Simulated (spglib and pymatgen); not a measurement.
Here is the system:

```cif
data_Au4Cs8P4S16
_chemical_formula_sum 'Cs8 P4 S16 Au4'
_space_group_name_H-M_alt 'P 1'
_space_group_IT_number 1
_cell_length_a 7.15409
_cell_length_b 20.45837
_cell_length_c 7.29065
_cell_angle_alpha 90.000
_cell_angle_beta 90.000
_cell_angle_gamma 90.000
loop_
_space_group_symop_operation_xyz
  'x, y, z'
loop_
_atom_site_label
_atom_site_type_symbol
_atom_site_fract_x
_atom_site_fract_y
_atom_site_fract_z
_atom_site_occupancy
Cs1 Cs 0.79082 0.48447 0.25000 1
Cs2 Cs 0.20918 0.51553 0.75000 1
Cs3 Cs 0.79082 0.01553 0.75000 1
Cs4 Cs 0.20918 0.98447 0.25000 1
Cs5 Cs 0.40620 0.66588 0.25000 1
Cs6 Cs 0.59380 0.33412 0.75000 1
Cs7 Cs 0.40620 0.83412 0.75000 1
Cs8 Cs 0.59380 0.16588 0.25000 1
P1 P 0.27650 0.38626 0.25000 1
P2 P 0.72350 0.61374 0.75000 1
P3 P 0.27650 0.11374 0.75000 1
P4 P 0.72350 0.88626 0.25000 1
S1 S 0.52577 0.33964 0.25000 1
S2 S 0.47423 0.66036 0.75000 1
S3 S 0.52577 0.16036 0.75000 1
S4 S 0.47423 0.83964 0.25000 1
S5 S 0.12135 0.36336 0.01269 1
S6 S 0.87865 0.63664 0.98731 1
S7 S 0.87865 0.63664 0.51269 1
S8 S 0.12135 0.36336 0.48731 1
S9 S 0.12135 0.13664 0.98731 1
S10 S 0.87865 0.86336 0.01269 1
S11 S 0.87865 0.86336 0.48731 1
S12 S 0.12135 0.13664 0.51269 1
S13 S 0.29021 0.48558 0.25000 1
S14 S 0.70979 0.51442 0.75000 1
S15 S 0.29021 0.01442 0.75000 1
S16 S 0.70979 0.98558 0.25000 1
Au1 Au 0.12126 0.25000 0.00000 1
Au2 Au 0.87874 0.75000 0.00000 1
Au3 Au 0.87874 0.75000 0.50000 1
Au4 Au 0.12126 0.25000 0.50000 1
```

Q: Reduce this cell to its standard setting and name the space group.

A: Orthorhombic, point group mmm, Pearson symbol oP32; the primitive cell holds 32 atoms. Sites, in one of the equivalent choices of origin:

Space group Pbcm (No. 57); a = 7.154 Å, b = 20.458 Å, c = 7.291 Å, α = 90.00°, β = 90.00°, γ = 90.00°

| atom | site | symmetry | x | y | z |
|---|---|---|---|---|---|
| Cs | 4d | ..m | 0.2092 | 0.9845 | 0.2500 |
| Cs | 4d | ..m | 0.5938 | 0.1659 | 0.2500 |
| P | 4d | ..m | 0.2765 | 0.3863 | 0.2500 |
| S | 4d | ..m | 0.5258 | 0.3396 | 0.2500 |
| S | 8e | 1 | 0.1213 | 0.3634 | 0.0127 |
| S | 4d | ..m | 0.2902 | 0.4856 | 0.2500 |
| Au | 4c | 2.. | 0.1213 | 0.2500 | 0.0000 |

Structure: Materials Project mp-1196015, relaxed with DFT. By spglib and pymatgen, symprec 0.01 Å.
